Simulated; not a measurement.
Starting geometry of a relaxation: [acetic acid]+ (intended: bonds 1 C–C, 3 C–H, 2 C–O, 1 H–O), torsions set: C1-C2-O3-H8 = 60 deg, H5-C1-C2-O3 = 60 deg.

```xyz
8

C     -0.7082    -0.4335    -0.0785
C      0.7038     0.0318    -0.2870
O      0.8709     1.2999     0.1177
O      1.5992    -0.6169    -0.7533
H     -1.3904     0.1941    -0.6418
H     -0.7952    -1.4682    -0.4010
H     -0.9460    -0.3911     0.9816
H      0.6661     1.3839     1.0622
```
Charge +1, spin multiplicity 2.

Problem. What does the optimisation end at, by PBE0-D3(BJ)/def2-TZVP, unrestricted?

Solution. After 12 energy evaluations the energy has fallen by 16.6 kcal/mol and the intended bonds are there. The end point (Cs): minimum. The set torsions now read 0, 60°.

Final geometry:
Distances (Å): C1–C2 1.489, C1–H5 1.096, C1–H6 1.091, C1–H7 1.096, C2–O3 1.272, C2–O4 1.250, O3–H8 0.973; angles (°): C2–C1–H5 107.4, C2–C1–H6 111.7, C2–C1–H7 107.4, H5–C1–H6 109.6, H5–C1–H7 111.2, H6–C1–H7 109.6, C1–C2–O3 126.8, C1–C2–O4 114.0, O3–C2–O4 119.2, C2–O3–H8 113.7.

Another start of this set ends 1.80 kcal/mol lower at this level (same bonds; that end against this one: another conformation, H–O–C–O torsions 0° against 180°; Cs). At the end point <S²> = 0.76. Bonds are judged by distance (1.2 times the sum of covalent radii, 1.32 for bridging hydrogen, 1.5 where pieces are held stiffly; atoms across a flat four-ring of two O, N, S or halogen bridges, and doubly bridged s-block atoms, are not joined).

The first relaxation and Hessian took about 4 core-minutes (a rough figure).
